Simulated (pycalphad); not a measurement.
An equivalent pycalphad script:

```python
from pycalphad import Database, equilibrium, calculate, variables as v
import numpy as np
db = Database('COST507.tdb')
comps = ['FE', 'MN', 'VA']
phases = ['BCC_A2', 'CBCC_A12', 'CUB_A13', 'FCC_A1', 'LIQUID']
eq = equilibrium(db, comps, phases, {v.X('MN'): 0.21, v.T: np.arange(2050, 499, -40), v.P: 101325, v.N: 1}, output=['HM', 'SM'])
```

All values are pycalphad results on the COST 507 light-alloy database (1999) (1 atm), not direct measurements. The data set is of 1999 and partly superseded. Amounts are mole fractions of atoms. Diffusion is slow at the low end, where real alloys seldom reach equilibrium.

Results at three of the temperatures:

```
T = 1930.00 K, P = 101325 Pa, N = 1 mol of atoms
G = -131728 J/mol, H = 78384 J/mol, S = 108.87 J/(mol K)  (SER reference)
chemical potentials (J/mol): Fe -124077, Mn -160507
phase             fraction      x(Fe)      x(Mn)
LIQUID              1.0000     0.7900     0.2100
```

```
T = 1730.00 K, P = 101325 Pa, N = 1 mol of atoms
G = -110452 J/mol, H = 69170 J/mol, S = 103.83 J/(mol K)  (SER reference)
chemical potentials (J/mol): Fe -103642, Mn -136069
phase             fraction      x(Fe)      x(Mn)
LIQUID              1.0000     0.7900     0.2100
```

```
T = 1410.00 K, P = 101325 Pa, N = 1 mol of atoms
G = -81141 J/mol, H = 41285 J/mol, S = 86.83 J/(mol K)  (SER reference)
chemical potentials (J/mol): Fe -76178, Mn -99809
phase             fraction      x(Fe)      x(Mn)
FCC_A1              1.0000     0.7900     0.2100
```

Changes of the phase set, refined by bisection:

| T (°C) | phases above | phases below |
|---|---|---|
| 1440.1 | liquid | fcc + liquid |
| 1420.3 | fcc + liquid | fcc |
| 503.2 | fcc | bcc + fcc |

FCC_A1 is fcc.
